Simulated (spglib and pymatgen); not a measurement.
**LiNdGe in P-62m**

Space group P-62m (No. 189); a = b = 7.3045 Å, c = 4.3568 Å, α = β = 90.00°, γ = 120.00°

| atom | site | symmetry | x | y | z |
|---|---|---|---|---|---|
| Li | 3g | m2m | 0.7680 | 0.7680 | 0.5000 |
| Nd | 3f | m2m | 0.0000 | 0.5815 | 0.0000 |
| Ge | 2d | -6.. | 0.3333 | 0.6667 | 0.5000 |
| Ge | 1a | -62m | 0.0000 | 0.0000 | 0.0000 |

Task: Expand the sites to the full conventional cell.

Result: 9 atoms, in fractional coordinates:

| atom | x | y | z |
|---|---|---|---|
| Li | 0.0000 | 0.2320 | 0.5000 |
| Li | 0.2320 | 0.0000 | 0.5000 |
| Li | 0.7680 | 0.7680 | 0.5000 |
| Nd | 0.0000 | 0.5815 | 0.0000 |
| Nd | 0.4185 | 0.4185 | 0.0000 |
| Nd | 0.5815 | 0.0000 | 0.0000 |
| Ge | 0.3333 | 0.6667 | 0.5000 |
| Ge | 0.6667 | 0.3333 | 0.5000 |
| Ge | 0.0000 | 0.0000 | 0.0000 |

Structure: Materials Project mp-15821, relaxed with DFT. (spglib and pymatgen; tolerance 0.01 Å.)
